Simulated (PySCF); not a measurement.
Gas-phase reaction: 2 GeCl₂ + H₂ + 2 Cl → 2 GeHCl₃

Computed with PySCF (xtb for GFN2) and rigid-rotor harmonic-oscillator thermochemistry at 1 bar. † marks an energy on the PBE0/def2-TZVP geometry and frequencies; other levels use their own. MP2 freezes the core. Open shells (unrestricted): Cl (multiplicity 2, electronic degeneracy 6); the rest are closed-shell singlets. GFN2 has no spin-polarisation term. Spin-orbit splitting is ignored; it lowers the true energy and changes the entropy of Cl. B3LYP is the form with VWN-RPA correlation. Ge: all electrons, no relativistic terms. MP2 isn't extrapolated to the basis-set limit; its ΔH°(298 K) is -671.7 kJ in def2-SVP and -708.6 kJ in def2-TZVPP. The harmonic model lacks anharmonicity and excited electronic states, which grow with temperature; levels with a mode under 35 cm⁻¹ are left out.

```tsv
level	ΔE electronic, kJ	ΔH°(298 K), kJ	ΔS°(298 K), J/K	ΔG°(1000 K), kJ
B3LYP/def2-TZVP†	-575	-560	-399	-161
GFN2-xTB	-483	-473	-386	-88
M06-2X/def2-TZVP†	-687	-672	-399	-273
MP2/def2-TZVPP†	-723	-709	-399	-309
PBE0/def2-QZVP†	-660	-645	-399	-246
PBE0/def2-TZVP	-664	-649	-399	-249
r2SCAN/def2-TZVP†	-676	-661	-399	-262
LDA/def2-TZVP†	-779	-764	-399	-365
```
ΔH° is lowest at LDA/def2-TZVP† and highest at GFN2-xTB. No reference value is set beside these.
